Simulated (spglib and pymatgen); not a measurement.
An unreduced description of a crystal follows.

```xyz
22
Lattice="1.3561 -7.2325 -0.0074 -5.5835 -4.7902 -0.1637 0.2002 11.2738 -5.9419" Properties=species:S:1:pos:R:3 pbc="T T T"
Hg    -0.7410    -3.3484    -1.4790
Hg    -0.6409     2.2885    -4.4499
Hg    -4.1107     3.5096    -4.5281
Hg    -1.3189     5.9047    -4.4462
O     -2.0419     3.8967    -3.7240
O     -0.5960     7.9127    -5.1685
O      0.5504     4.3846    -5.4915
O     -1.6111    -5.7963    -1.0940
O     -3.2781    -3.8236    -1.9638
O      0.1292    -0.9005    -1.8639
O     -0.3993     1.9185    -1.8610
O     -1.8321     0.1924    -3.4083
O     -3.7874    -7.6634    -1.1579
O     -2.8569     1.4615    -5.5914
O     -4.0084    -1.6747    -3.4722
O     -2.4387    -1.3828    -1.0896
O     -3.6845     5.8750    -5.5869
O     -4.5369     1.1443    -3.4693
Sb    -3.5327    -5.7435    -1.5608
Sb    -4.2108    -2.1272    -1.5571
Sb    -1.4190     0.2678    -1.4753
Sb    -3.4326    -0.1066    -4.5318
```

Determine the space group and list the independent atoms.

Cubic, point group m-3m, Pearson symbol cF88; the primitive cell holds 22 atoms. Sites, in one of the equivalent choices of origin:

Space group Fd-3m, origin choice 1 (No. 227); a = b = c = 10.4066 Å, α = β = γ = 90.00°

| atom | site | symmetry | x | y | z |
|---|---|---|---|---|---|
| Hg | 16c | .-3m | 0.1250 | 0.1250 | 0.1250 |
| Sb | 16d | .-3m | 0.6250 | 0.6250 | 0.6250 |
| O | 48f | 2.mm | 0.0000 | 0.0000 | 0.3051 |
| O | 8a | -43m | 0.0000 | 0.0000 | 0.0000 |

Coordinates from mp-557697 of the Materials Project (computed, not measured). By spglib and pymatgen, symprec 0.01 Å.
